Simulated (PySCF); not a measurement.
Gas-phase reaction: GaH₂Cl + 2 H ⇌ GaH₃ + HCl

Computed with PySCF (xtb for GFN2) and rigid-rotor harmonic-oscillator thermochemistry at 1 bar. † marks an energy on the PBE0/def2-TZVP geometry and frequencies; other levels use their own. MP2 freezes the core. Open shells (unrestricted): H (multiplicity 2); the rest are closed-shell singlets. GFN2 has no spin-polarisation term. Ga: all electrons, no relativistic terms. GaH₂Cl, GaH₃: computed as isolated molecules; such fragments, hydroxides, amides, oligomers or adducts are transient or little studied in the gas. MP2 isn't extrapolated to the basis-set limit; its ΔH°(298 K) is -271.0 kJ in def2-SVP and -290.0 kJ in def2-TZVPP. The harmonic model lacks anharmonicity and excited electronic states, which grow with temperature; levels with a mode under 35 cm⁻¹ are left out.

```
level              ΔE electronic, kJ  ΔH°(298 K), kJ  ΔS°(298 K), J/K  ΔG°(800 K), kJ
-----------------  -----------------  --------------  ---------------  --------------
GFN2-xTB                        -358            -338              -89            -261
HF/def2-TZVP†                   -237            -213              -89            -136
M06-2X/def2-TZVP†               -319            -294              -89            -217
MP2/def2-TZVPP†                 -314            -290              -89            -213
PBE0/def2-TZVP                  -323            -299              -89            -222
LDA/def2-TZVP†                  -362            -338              -89            -261
```
ΔH° is lowest at GFN2-xTB and highest at HF/def2-TZVP†. No reference value is set beside these.
